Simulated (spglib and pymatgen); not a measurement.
Space group R-3, hexagonal axes (No. 148); a = 9.410 Å, b = 9.410 Å, c = 10.904 Å, α = 90.00°, β = 90.00°, γ = 120.00°

```csv
atom,site,symmetry,x,y,z
Ag,3a,-3.,0.0000,0.0000,0.0000
Mo,18f,1,0.1612,0.1764,0.3921
S,18f,1,0.0511,0.3526,0.0818
S,6c,3.,0.0000,0.0000,0.2238
```

Q: List all atoms of the conventional cell.

A: 45 atoms, in fractional coordinates:

```tsv
atom	x	y	z
Ag	0.0000	0.0000	0.0000
Ag	0.3333	0.6667	0.6667
Ag	0.6667	0.3333	0.3333
Mo	0.0152	0.8388	0.3921
Mo	0.1569	0.6515	0.0588
Mo	0.1612	0.1764	0.3921
Mo	0.1721	0.4903	0.2746
Mo	0.1764	0.0152	0.6079
Mo	0.3181	0.8279	0.2746
Mo	0.3485	0.5055	0.0588
Mo	0.4903	0.3181	0.7254
Mo	0.4945	0.8431	0.0588
Mo	0.5055	0.1569	0.9412
Mo	0.5097	0.6819	0.2746
Mo	0.6515	0.4945	0.9412
Mo	0.6819	0.1721	0.7254
Mo	0.8236	0.9848	0.3921
Mo	0.8279	0.5097	0.7254
Mo	0.8388	0.8236	0.6079
Mo	0.8431	0.3485	0.9412
Mo	0.9848	0.1612	0.6079
S	0.0193	0.6348	0.2515
S	0.0318	0.7178	0.5849
S	0.0511	0.3526	0.0818
S	0.2822	0.3141	0.5849
S	0.3015	0.9489	0.0818
S	0.3141	0.0318	0.4151
S	0.3526	0.3015	0.9182
S	0.3652	0.3844	0.2515
S	0.3844	0.0193	0.7485
S	0.6156	0.9807	0.2515
S	0.6348	0.6156	0.7485
S	0.6474	0.6985	0.0818
S	0.6859	0.9682	0.5849
S	0.6985	0.0511	0.9182
S	0.7178	0.6859	0.4151
S	0.9489	0.6474	0.9182
S	0.9682	0.2822	0.4151
S	0.9807	0.3652	0.7485
S	0.0000	0.0000	0.2238
S	0.0000	0.0000	0.7762
S	0.3333	0.6667	0.4429
S	0.3333	0.6667	0.8905
S	0.6667	0.3333	0.1095
S	0.6667	0.3333	0.5571
```

The structure is the DFT-relaxed one (GGA, GGA+U or r2SCAN) of Materials Project entry mp-35109. (spglib and pymatgen; tolerance 0.01 Å.)
